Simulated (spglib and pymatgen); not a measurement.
Simulated powder pattern, Cu Kα1, λ = 1.54056 Å (kinematic, ideal powder, no thermal factors, no anomalous dispersion; the 14 strongest lines at most, above 1 %, up to 2θ = 90°):

| 2θ (°) | I/Imax (%) |
|---|---|
| 27.74 | 43 |
| 33.18 | 38 |
| 36.61 | 56 |
| 36.81 | 100 |
| 38.11 | 68 |
| 38.68 | 61 |
| 39.77 | 18 |
| 41.21 | 79 |
| 44.15 | 35 |
| 59.72 | 15 |
| 61.67 | 21 |
| 62.56 | 17 |
| 65.51 | 20 |
| 76.37 | 15 |

Pick the candidate that matches the pattern.
(A) LuMnGe2, Cmmm (No. 65), a = 5.3959 Å, b = 18.3639 Å, c = 8.1976 Å, α = β = γ = 90.00°
(B) LuGePd, Imm2 (No. 44), a = 4.3699 Å, b = 20.6624 Å, c = 7.6093 Å, α = β = γ = 90.00°
(C) Lu4Ge6Ru7, Im-3m (No. 229), a = b = c = 8.2298 Å, α = β = γ = 90.00°
(D) Lu4Ge6Os7, Im-3m (No. 229), a = b = c = 8.2489 Å, α = β = γ = 90.00°

A, LuMnGe2, Cmmm (No. 65), a = 5.3959 Å, b = 18.3639 Å, c = 8.1976 Å, α = β = γ = 90.00°

Other candidates: Lu4Ge6Os7, DFT-relaxed, Materials Project mp-1188811; LuGePd, DFT-relaxed, Materials Project mp-1106214; Lu4Ge6Ru7, DFT-relaxed, Materials Project mp-505680.

Structure: Materials Project mp-28516, relaxed with DFT. (spglib and pymatgen; tolerance 0.01 Å.)
